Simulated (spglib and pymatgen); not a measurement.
# Sr₃Co₂Cl₂O₅ in I4/mmm

Space group I4/mmm (No. 139); a = 3.9612 Å, b = 3.9612 Å, c = 24.1537 Å, α = 90.00°, β = 90.00°, γ = 90.00°

```
atom  site  symmetry       x       y       z
----  ----  --------  ------  ------  ------
Sr      4e       4mm  0.0000  0.0000  0.1529
Sr      2a     4/mmm  0.0000  0.0000  0.0000
Co      4e       4mm  0.0000  0.0000  0.4234
Cl      4e       4mm  0.0000  0.0000  0.2989
O       8g      2mm.  0.0000  0.5000  0.0863
O       2b     4/mmm  0.0000  0.0000  0.5000
```

Problem. Do the factor-group analysis of the Γ-point phonons.

Solution. Point group 4/mmm, 12 atoms in the primitive cell, 36 modes. Γ = 4A1g + B1g + 5Eg + 6A2u + B2u + 7Eu. Acoustic: A2u + Eu. IR active: 5A2u + 6Eu. Raman active: 4A1g + B1g + 5Eg. Silent: B2u. (Labels as in phonopy's character tables, standard setting.)…

The structure is the DFT-relaxed one (GGA, GGA+U or r2SCAN) of Materials Project entry mp-23593. Analysis: spglib and pymatgen, 0.01 Å.
